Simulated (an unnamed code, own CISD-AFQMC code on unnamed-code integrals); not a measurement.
CH2, SMILES `[CH2]` (excited singlet) (charge 0, multiplicity 1). This singlet is an excited state, 0.39 eV above the relaxed triplet at the level composite: frozen-core CCSD(T) with HF/cc-pV5Z and the correlation energy extrapolated as X^-3 from cc-pVQZ and cc-pV5Z, plus full CI minus CCSD(T) in cc-pVDZ // PBE0-D3(BJ)/def2-TZVP (unnamed code).

Z-matrix (Å, degrees):
```
C
H 1 1.1125
H 1 1.1125 2 101.59
```
Charge 0, multiplicity 1.

Frozen-core energies in cc-pVDZ from the unnamed code at a geometry from PBE0-D3(BJ)/def2-TZVP; the HF reference has <S^2> = 0.00 (restricted, and unstable towards unrestricted orbitals) and the T1 diagnostic is 0.009.

```
level    energy (Ha)
-------  -----------
HF         -38.88104
MP2        -38.99134
CCSD       -39.01938
CCSD(T)    -39.02228
```

Q: Estimate the energies of CCSDT, CCSDT(Q), phaseless AFQMC, CISD trial (own CISD-AFQMC code on the unnamed code integrals; ±0.11 mHa) and full CI, and give each level's error against full CI.

A: 
```tsv
level	energy (Ha)	error against full CI (mHa)
MP2	-38.99134	31.84
CCSD	-39.01938	3.81
CCSD(T)	-39.02228	0.91
CCSDT	-39.02300	0.19
CCSDT(Q)	-39.02315	0.04
phaseless AFQMC, CISD trial (own CISD-AFQMC code on the unnamed code integrals; ±0.11 mHa)	-39.02293	0.26
full CI	-39.02319	0.00
```
